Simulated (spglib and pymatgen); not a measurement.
```cif
data_Au2Bi2Eu2
_chemical_formula_sum 'Eu2 Bi2 Au2'
_space_group_name_H-M_alt 'P63mc'
_space_group_IT_number 186
_space_group_name_Hall 'P 6c -2c'
_cell_length_a 4.84604
_cell_length_b 4.84604
_cell_length_c 8.30142
_cell_angle_alpha 90.000
_cell_angle_beta 90.000
_cell_angle_gamma 120.000
loop_
_atom_site_label
_atom_site_type_symbol
_atom_site_symmetry_multiplicity
_atom_site_Wyckoff_symbol
_atom_site_fract_x
_atom_site_fract_y
_atom_site_fract_z
_atom_site_occupancy
Eu1 Eu 2 a 0.00000 0.00000 0.24367 1
Bi1 Bi 2 b 0.33333 0.66667 0.47405 1
Au1 Au 2 b 0.33333 0.66667 0.04125 1
```

Q: What layers does a cut along (110) meet, and what is the surface unit cell?

A: Surface mesh 8.301 Å × 8.394 Å, angle 90.0°, area 69.68 Å². The stacking repeats (up to a lateral shift) every 2.423 Å. Layers (atoms within 0.1 Å grouped), per mesh:

```json
[
 {"layer": "1", "height (Å)": "0.00", "atoms": "Au2 Bi2 Eu2", "gap to next (Å)": "2.42"}
]
```

Structure: Materials Project mp-1018695, relaxed with DFT. Analysis: spglib and pymatgen, 0.01 Å.
